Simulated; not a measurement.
Potential energy curve for NaH, singlet.

Computed with full CI/aug-cc-pVQZ, frozen core.

Task: Relative to R = 1.93 Å, what are the energies at R = 1.76, 2.22, 5.66, 7.53 Å?

Result: 1.7 kcal/mol at 1.76 Å, 3.4 kcal/mol at 2.22 Å, 44.7 kcal/mol at 5.66 Å, 44.9 kcal/mol at 7.53 Å.
